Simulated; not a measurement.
# Preparing Li2Al2SiO6 (C222) as a host crystal, part 3 of 4

Aim: the runs on the perfect crystal Li2Al2SiO6 (C222) that a defect calculation needs first.

Plane-wave PAW DFT, PBEsol; relaxation of the host's cell and atoms; PAW set soft_1 (the session's first sound run).

So far. Step 3 (Dielectric tensors of the host): The principal values of the electronic dielectric tensor are 2.46, 2.46 and 2.48. The principal values of the static dielectric tensor are 4.97, 5.03 and 5.75.

**6. Defect free supercell relaxed from its symmetric sites**

This cell, the one that will hold the defects, is built from the relaxed host. Its coarser k-points can move the atoms a little, so it is relaxed from the symmetric sites, as the reference for the test of stability.

This step: plane-wave PAW DFT, PBEsol; relaxation of the defect-free supercell from its symmetric sites; PAW set soft_1.

The input, pristine.symmetric/input.yaml:

```yaml
crystal:
  lattice:
    - [5.2838365945, -9.1319238219, 0.0]
    - [5.2838365945, 9.1319238219, 0.0]
    - [0.0, 0.0, 11.4637770861]
  atoms:
    - { symbol: Li, position: [0.0, 0.0, 0.108903947] }
    - { symbol: Li, position: [0.0, 0.0, 0.391096053] }
    - { symbol: Al, position: [0.25, 0.0, 0.0806407038] }
    - { symbol: Al, position: [0.0, 0.25, 0.4193592962] }
    - { symbol: Si, position: [0.25, 0.25, 0.25] }
    - { symbol: O, position: [0.1071335972, 0.2035321772, 0.3313657215] }
    - { symbol: O, position: [0.2964678228, 0.3928664028, 0.1686342785] }
    - { symbol: O, position: [0.0875574712, 0.4124425288, 0.0] }
    - { symbol: O, position: [0.3928664028, 0.2964678228, 0.3313657215] }
    - { symbol: O, position: [0.2035321772, 0.1071335972, 0.1686342785] }
    - { symbol: O, position: [0.4124425288, 0.0875574712, 0.0] }
    - { symbol: Li, position: [0.0, 0.0, 0.608903947] }
    - { symbol: Li, position: [0.0, 0.0, 0.891096053] }
    - { symbol: Al, position: [0.25, 0.0, 0.5806407038] }
    - { symbol: Al, position: [0.0, 0.25, 0.9193592962] }
    - { symbol: Si, position: [0.25, 0.25, 0.75] }
    - { symbol: O, position: [0.1071335972, 0.2035321772, 0.8313657215] }
    - { symbol: O, position: [0.2964678228, 0.3928664028, 0.6686342785] }
    - { symbol: O, position: [0.0875574712, 0.4124425288, 0.5] }
    - { symbol: O, position: [0.3928664028, 0.2964678228, 0.8313657215] }
    - { symbol: O, position: [0.2035321772, 0.1071335972, 0.6686342785] }
    - { symbol: O, position: [0.4124425288, 0.0875574712, 0.5] }
    - { symbol: Li, position: [0.0, 0.5, 0.108903947] }
    - { symbol: Li, position: [0.0, 0.5, 0.391096053] }
    - { symbol: Al, position: [0.25, 0.5, 0.0806407038] }
    - { symbol: Al, position: [0.0, 0.75, 0.4193592962] }
    - { symbol: Si, position: [0.25, 0.75, 0.25] }
    - { symbol: O, position: [0.1071335972, 0.7035321772, 0.3313657215] }
    - { symbol: O, position: [0.2964678228, 0.8928664028, 0.1686342785] }
    - { symbol: O, position: [0.0875574712, 0.9124425288, 0.0] }
    - { symbol: O, position: [0.3928664028, 0.7964678228, 0.3313657215] }
    - { symbol: O, position: [0.2035321772, 0.6071335972, 0.1686342785] }
    - { symbol: O, position: [0.4124425288, 0.5875574712, 0.0] }
    - { symbol: Li, position: [0.0, 0.5, 0.608903947] }
    - { symbol: Li, position: [0.0, 0.5, 0.891096053] }
    - { symbol: Al, position: [0.25, 0.5, 0.5806407038] }
    - { symbol: Al, position: [0.0, 0.75, 0.9193592962] }
    - { symbol: Si, position: [0.25, 0.75, 0.75] }
    - { symbol: O, position: [0.1071335972, 0.7035321772, 0.8313657215] }
    - { symbol: O, position: [0.2964678228, 0.8928664028, 0.6686342785] }
    - { symbol: O, position: [0.0875574712, 0.9124425288, 0.5] }
    - { symbol: O, position: [0.3928664028, 0.7964678228, 0.8313657215] }
    - { symbol: O, position: [0.2035321772, 0.6071335972, 0.6686342785] }
    - { symbol: O, position: [0.4124425288, 0.5875574712, 0.5] }
    - { symbol: Li, position: [0.5, 0.0, 0.108903947] }
    - { symbol: Li, position: [0.5, 0.0, 0.391096053] }
    - { symbol: Al, position: [0.75, 0.0, 0.0806407038] }
    - { symbol: Al, position: [0.5, 0.25, 0.4193592962] }
    - { symbol: Si, position: [0.75, 0.25, 0.25] }
    - { symbol: O, position: [0.6071335972, 0.2035321772, 0.3313657215] }
    - { symbol: O, position: [0.7964678228, 0.3928664028, 0.1686342785] }
    - { symbol: O, position: [0.5875574712, 0.4124425288, 0.0] }
    - { symbol: O, position: [0.8928664028, 0.2964678228, 0.3313657215] }
    - { symbol: O, position: [0.7035321772, 0.1071335972, 0.1686342785] }
    - { symbol: O, position: [0.9124425288, 0.0875574712, 0.0] }
    - { symbol: Li, position: [0.5, 0.0, 0.608903947] }
    - { symbol: Li, position: [0.5, 0.0, 0.891096053] }
    - { symbol: Al, position: [0.75, 0.0, 0.5806407038] }
    - { symbol: Al, position: [0.5, 0.25, 0.9193592962] }
    - { symbol: Si, position: [0.75, 0.25, 0.75] }
    - { symbol: O, position: [0.6071335972, 0.2035321772, 0.8313657215] }
    - { symbol: O, position: [0.7964678228, 0.3928664028, 0.6686342785] }
    - { symbol: O, position: [0.5875574712, 0.4124425288, 0.5] }
    - { symbol: O, position: [0.8928664028, 0.2964678228, 0.8313657215] }
    - { symbol: O, position: [0.7035321772, 0.1071335972, 0.6686342785] }
    - { symbol: O, position: [0.9124425288, 0.0875574712, 0.5] }
    - { symbol: Li, position: [0.5, 0.5, 0.108903947] }
    - { symbol: Li, position: [0.5, 0.5, 0.391096053] }
    - { symbol: Al, position: [0.75, 0.5, 0.0806407038] }
    - { symbol: Al, position: [0.5, 0.75, 0.4193592962] }
    - { symbol: Si, position: [0.75, 0.75, 0.25] }
    - { symbol: O, position: [0.6071335972, 0.7035321772, 0.3313657215] }
    - { symbol: O, position: [0.7964678228, 0.8928664028, 0.1686342785] }
    - { symbol: O, position: [0.5875574712, 0.9124425288, 0.0] }
    - { symbol: O, position: [0.8928664028, 0.7964678228, 0.3313657215] }
    - { symbol: O, position: [0.7035321772, 0.6071335972, 0.1686342785] }
    - { symbol: O, position: [0.9124425288, 0.5875574712, 0.0] }
    - { symbol: Li, position: [0.5, 0.5, 0.608903947] }
    - { symbol: Li, position: [0.5, 0.5, 0.891096053] }
    - { symbol: Al, position: [0.75, 0.5, 0.5806407038] }
    - { symbol: Al, position: [0.5, 0.75, 0.9193592962] }
    - { symbol: Si, position: [0.75, 0.75, 0.75] }
    - { symbol: O, position: [0.6071335972, 0.7035321772, 0.8313657215] }
    - { symbol: O, position: [0.7964678228, 0.8928664028, 0.6686342785] }
    - { symbol: O, position: [0.5875574712, 0.9124425288, 0.5] }
    - { symbol: O, position: [0.8928664028, 0.7964678228, 0.8313657215] }
    - { symbol: O, position: [0.7035321772, 0.6071335972, 0.6686342785] }
    - { symbol: O, position: [0.9124425288, 0.5875574712, 0.5] }
basis:
  ecutwfc: 420
  xc_grid: 2
hamiltonian:
  xc: pbesol
  pseudopotentials: { kind: paw, paw: { folder: soft_1 }, xc_functional: pbe }
kpoints:
  mp_grid: { grid: [1, 1, 1], shift: [0.25, 0.25, 0.25] }
scf:
  occupations: { method: fermi_dirac, width: 0.01 }
  max_iter: 80
output:
  forces: true
relax:
  f_tol: 0.01
  max_steps: 60
  escape_saddle: false
checkpoint:
  write: "../pristine.symmetric.run"
  compress: false
  write_wavefunctions: false
  write_every: 100000
```

Run with:

```
> dft run input.yaml --threads 4 --pin off --max-ram 7536MiB --backend cpu --events-out ev --progress --plain --runs-dir out
```

Numbers of over 12 decimals in the logs are rounded to 6 here.

Output:

```text
[...]
Crystal: 88 atoms, lattice volume = 1106.291 Å³
Basis set: ecut = 420 eV, 21597 PW (Γ), exchange–correlation on 144×144×160 points (8 copies of the dense FFT grid, shifted against one another)
Bands: 296, of which v1, the nominal top of the filled ones, is band 208 counted from 1 (207 counted from 0)
Symmetry: 16 space group operations
k-points: 1
[...]
SCF iter   1: F=—  HF=-43695.047599 eV  |F-HF|=—  |Δ(HF+E_count)|=         —  Δρ=1.06e-1  dr2=1.39e2  ethr=3.10e-3  ⟨swp⟩=6.0  Hψ=1312  notcnv=0  defer=31
[...]
SCF iter   8: F=-43655.071247 eV  HF=-43655.071246 eV  |F-HF|=7.84e-7  |Δ(HF+E_count)|=   4.35e-5  Δρ=6.03e-6  dr2=4.59e-7  ethr=6.01e-10  ⟨swp⟩=4.0  Hψ=907  notcnv=0
SCF 1 converged in 8 iterations: F = -43655.071247 eV  dr2 = 4.59e-7
[...]
relax step   1: F+E_penalty+E_count = -43655.07124681 eV  Δ(F+E_penalty+E_count) = +0.000e0 eV  max|allowed force component| = 3.476e-3 eV/Å  Δτ_max = 0.0000 Å  (8 SCF iters, dr2 threshold 2.50e-6 eV, accepted)
[...]
SCF iter   3: F=-43655.071247 eV  HF=-43655.071247 eV  |F-HF|=1.09e-9  |Δ(HF+E_count)|=   4.27e-7  Δρ=2.51e-6  dr2=5.91e-8  ethr=2.40e-11  ⟨swp⟩=4.0  Hψ=806  notcnv=0
SCF 2 converged in 3 iterations: F = -43655.071247 eV  dr2 = 5.91e-8
relax step   2: F+E_penalty+E_count = -43655.07124698 eV  Δ(F+E_penalty+E_count) = -1.719e-7 eV  max|allowed force component| = 3.488e-3 eV/Å  Δτ_max = 0.0000 Å  (3 SCF iters, accepted)
SCF converged after 3 iterations
Free energy (F): -43655.071247 eV
[...]
Internal energy: -43655.071247 eV  (E = F + TS)
E sigma→0 (E₀):  -43655.071247 eV
Fermi energy:    4.500446 eV
[...]
--- Forces (eV/Å), atoms counted from 1 ---
  atom   1  Li    -0.00032775    -0.00008327    -0.00044938
  atom   2  Li     0.00032775    -0.00008327     0.00044938
  atom   3  Al     0.00019915    -0.00017551     0.00303691
  atom   4  Al    -0.00019915    -0.00017551    -0.00303691
  atom   5  Si    -0.00000000     0.00005277     0.00000000
  atom   6  O     -0.00233764     0.00107748     0.00106783
  atom   7  O      0.00233764     0.00107748    -0.00106783
  atom   8  O      0.00000000     0.00331581    -0.00000000
  atom   9  O      0.00264020    -0.00075602     0.00120522
  atom  10  O     -0.00264020    -0.00075602    -0.00120522
  atom  11  O      0.00000000    -0.00348793    -0.00000000
  atom  12  Li    -0.00032775    -0.00008327    -0.00044938
  atom  13  Li     0.00032775    -0.00008327     0.00044938
  atom  14  Al     0.00019915    -0.00017551     0.00303691
  atom  15  Al    -0.00019915    -0.00017551    -0.00303691
  atom  16  Si    -0.00000000     0.00005277     0.00000000
  atom  17  O     -0.00233764     0.00107748     0.00106783
  atom  18  O      0.00233764     0.00107748    -0.00106783
  atom  19  O     -0.00000000     0.00331581    -0.00000000
  atom  20  O      0.00264020    -0.00075602     0.00120522
  atom  21  O     -0.00264020    -0.00075602    -0.00120522
  atom  22  O      0.00000000    -0.00348793    -0.00000000
  atom  23  Li    -0.00032775    -0.00008327    -0.00044938
  atom  24  Li     0.00032775    -0.00008327     0.00044938
  atom  25  Al     0.00019915    -0.00017551     0.00303691
  atom  26  Al    -0.00019915    -0.00017551    -0.00303691
  atom  27  Si     0.00000000     0.00005277    -0.00000000
  atom  28  O     -0.00233764     0.00107748     0.00106783
  atom  29  O      0.00233764     0.00107748    -0.00106783
  atom  30  O      0.00000000     0.00331581     0.00000000
  atom  31  O      0.00264020    -0.00075602     0.00120522
  atom  32  O     -0.00264020    -0.00075602    -0.00120522
  atom  33  O      0.00000000    -0.00348793    -0.00000000
  atom  34  Li    -0.00032775    -0.00008327    -0.00044938
  atom  35  Li     0.00032775    -0.00008327     0.00044938
  atom  36  Al     0.00019915    -0.00017551     0.00303691
  atom  37  Al    -0.00019915    -0.00017551    -0.00303691
  atom  38  Si     0.00000000     0.00005277    -0.00000000
  atom  39  O     -0.00233764     0.00107748     0.00106783
  atom  40  O      0.00233764     0.00107748    -0.00106783
[...]
atom  77  O      0.00000000    -0.00348793     0.00000000
  atom  78  Li    -0.00032775    -0.00008327    -0.00044938
  atom  79  Li     0.00032775    -0.00008327     0.00044938
  atom  80  Al     0.00019915    -0.00017551     0.00303691
  atom  81  Al    -0.00019915    -0.00017551    -0.00303691
  atom  82  Si     0.00000000     0.00005277     0.00000000
  atom  83  O     -0.00233764     0.00107748     0.00106783
  atom  84  O      0.00233764     0.00107748    -0.00106783
  atom  85  O     -0.00000000     0.00331581     0.00000000
  atom  86  O      0.00264020    -0.00075602     0.00120522
  atom  87  O     -0.00264020    -0.00075602    -0.00120522
  atom  88  O     -0.00000000    -0.00348793     0.00000000
  max |Σ_I F_I| component: 4.80e-5 eV/Å
--- Relaxed structure (2 steps of the walk, 2 accepted, 0 SCFs on fresh bases) ---
  F+E_penalty+E_count = -43655.07124698 eV   max|allowed force component| = 3.488e-3 eV/Å
  atoms:
    - { symbol: Li, position: [0.0, 0.0, 0.108903947] }
    - { symbol: Li, position: [0.0, 0.0, 0.391096] }
    - { symbol: Al, position: [0.25, 0.0, 0.0806407038] }
    - { symbol: Al, position: [0.0, 0.25, 0.4193592962] }
    - { symbol: Si, position: [0.25, 0.25, 0.25] }
    - { symbol: O, position: [0.107134, 0.2035321772, 0.3313657215] }
    - { symbol: O, position: [0.2964678228, 0.3928664028, 0.1686342785] }
    - { symbol: O, position: [0.087557, 0.4124425288, 0.0] }
    - { symbol: O, position: [0.3928664028, 0.2964678228, 0.3313657215] }
    - { symbol: O, position: [0.2035321772, 0.107134, 0.1686342785] }
    - { symbol: O, position: [0.4124425288, 0.087557, 0.0] }
    - { symbol: Li, position: [0.0, 0.0, 0.608903947] }
    - { symbol: Li, position: [0.0, 0.0, 0.891096053] }
    - { symbol: Al, position: [0.25, 0.0, 0.5806407038] }
    - { symbol: Al, position: [0.0, 0.25, 0.919359] }
    - { symbol: Si, position: [0.25, 0.25, 0.750000] }
    - { symbol: O, position: [0.107134, 0.2035321772, 0.8313657215] }
    - { symbol: O, position: [0.2964678228, 0.3928664028, 0.6686342785] }
    - { symbol: O, position: [0.087557, 0.4124425288, 0.5] }
    - { symbol: O, position: [0.3928664028, 0.2964678228, 0.8313657215] }
    - { symbol: O, position: [0.2035321772, 0.107134, 0.6686342785] }
    - { symbol: O, position: [0.4124425288, 0.087557, 0.5] }
    - { symbol: Li, position: [0.0, 0.5, 0.108903947] }
    - { symbol: Li, position: [0.0, 0.5, 0.391096] }
    - { symbol: Al, position: [0.25, 0.5, 0.0806407038] }
    - { symbol: Al, position: [-5.551115123125783e-17, 0.75, 0.4193592962] }
    - { symbol: Si, position: [0.25, 0.75, 0.25] }
    - { symbol: O, position: [0.107134, 0.7035321772, 0.3313657215] }
    - { symbol: O, position: [0.296468, 0.8928664028, 0.1686342785] }
    - { symbol: O, position: [0.087557, 0.9124425288, 0.0] }
    - { symbol: O, position: [0.392866, 0.7964678228, 0.3313657215] }
    - { symbol: O, position: [0.2035321772, 0.6071335972, 0.1686342785] }
    - { symbol: O, position: [0.4124425288, 0.5875574712, 0.0] }
    - { symbol: Li, position: [0.0, 0.5, 0.608903947] }
    - { symbol: Li, position: [0.0, 0.5, 0.891096053] }
    - { symbol: Al, position: [0.25, 0.5, 0.5806407038] }
    - { symbol: Al, position: [-5.551115123125783e-17, 0.75, 0.919359] }
    - { symbol: Si, position: [0.25, 0.75, 0.750000] }
    - { symbol: O, position: [0.107134, 0.7035321772, 0.8313657215] }
    - { symbol: O, position: [0.296468, 0.8928664028, 0.6686342785] }
    - { symbol: O, position: [0.087557, 0.9124425288, 0.5] }
    - { symbol: O, position: [0.392866, 0.7964678228, 0.8313657215] }
    - { symbol: O, position: [0.2035321772, 0.6071335972, 0.6686342785] }
    - { symbol: O, position: [0.4124425288, 0.5875574712, 0.5] }
    - { symbol: Li, position: [0.5, 0.0, 0.108903947] }
    - { symbol: Li, position: [0.5, 0.0, 0.391096] }
    - { symbol: Al, position: [0.75, -5.551115123125783e-17, 0.0806407038] }
    - { symbol: Al, position: [0.5, 0.25, 0.4193592962] }
    - { symbol: Si, position: [0.75, 0.25, 0.25] }
    - { symbol: O, position: [0.6071335972, 0.2035321772, 0.3313657215] }
    - { symbol: O, position: [0.7964678228, 0.392866, 0.1686342785] }
    - { symbol: O, position: [0.5875574712, 0.4124425288, 0.0] }
    - { symbol: O, position: [0.8928664028, 0.296468, 0.3313657215] }
    - { symbol: O, position: [0.7035321772, 0.107134, 0.1686342785] }
    - { symbol: O, position: [0.9124425288, 0.087557, 0.0] }
    - { symbol: Li, position: [0.5, 0.0, 0.608903947] }
    - { symbol: Li, position: [0.5, 0.0, 0.891096053] }
    - { symbol: Al, position: [0.75, -5.551115123125783e-17, 0.5806407038] }
    - { symbol: Al, position: [0.5, 0.25, 0.919359] }
    - { symbol: Si, position: [0.75, 0.25, 0.750000] }
    - { symbol: O, position: [0.6071335972, 0.2035321772, 0.8313657215] }
    - { symbol: O, position: [0.7964678228, 0.392866, 0.6686342785] }
    - { symbol: O, position: [0.5875574712, 0.4124425288, 0.5] }
    - { symbol: O, position: [0.8928664028, 0.296468, 0.8313657215] }
    - { symbol: O, position: [0.7035321772, 0.107134, 0.6686342785] }
    - { symbol: O, position: [0.9124425288, 0.087557, 0.5] }
    - { symbol: Li, position: [0.5, 0.5, 0.108903947] }
    - { symbol: Li, position: [0.5, 0.5, 0.391096] }
    - { symbol: Al, position: [0.75, 0.5, 0.0806407038] }
    - { symbol: Al, position: [0.5, 0.75, 0.4193592962] }
    - { symbol: Si, position: [0.75, 0.75, 0.25] }
    - { symbol: O, position: [0.6071335972, 0.7035321772, 0.3313657215] }
    - { symbol: O, position: [0.796468, 0.892866, 0.1686342785] }
    - { symbol: O, position: [0.587557, 0.912443, 0.0] }
    - { symbol: O, position: [0.892866, 0.796468, 0.3313657215] }
    - { symbol: O, position: [0.7035321772, 0.6071335972, 0.1686342785] }
    - { symbol: O, position: [0.912443, 0.587557, 0.0] }
    - { symbol: Li, position: [0.5, 0.5, 0.608903947] }
    - { symbol: Li, position: [0.5, 0.5, 0.891096053] }
    - { symbol: Al, position: [0.75, 0.5, 0.5806407038] }
    - { symbol: Al, position: [0.5, 0.75, 0.919359] }
    - { symbol: Si, position: [0.75, 0.75, 0.750000] }
    - { symbol: O, position: [0.6071335972, 0.7035321772, 0.8313657215] }
    - { symbol: O, position: [0.796468, 0.892866, 0.6686342785] }
    - { symbol: O, position: [0.587557, 0.912443, 0.5] }
    - { symbol: O, position: [0.892866, 0.796468, 0.8313657215] }
    - { symbol: O, position: [0.7035321772, 0.6071335972, 0.6686342785] }
    - { symbol: O, position: [0.912443, 0.587557, 0.5] }
```

Elapsed: 21 s, on 4 threads of Arm Neoverse V1, shared host; peak memory 1.8 GiB.

No atom moved by 0.005 Å in the relaxation.

(Continued in part 4 of 4.)

[Logs are printed without paths, hosts, clocks, repeated set-up lines and the standing remarks that a program may print on its own settings, such as how far it seeks lower states.]

[Hosts, paths, dates, database ids (printed as entryN), source tags and the programs' standing remarks are cut or masked in the printed files.]

[Runs of the host that timed out are not shown.]

[For some hosts the program warned that the k-mesh of the response run may be too coarse for force constants and the static dielectric constant; such warnings are not always shown.]
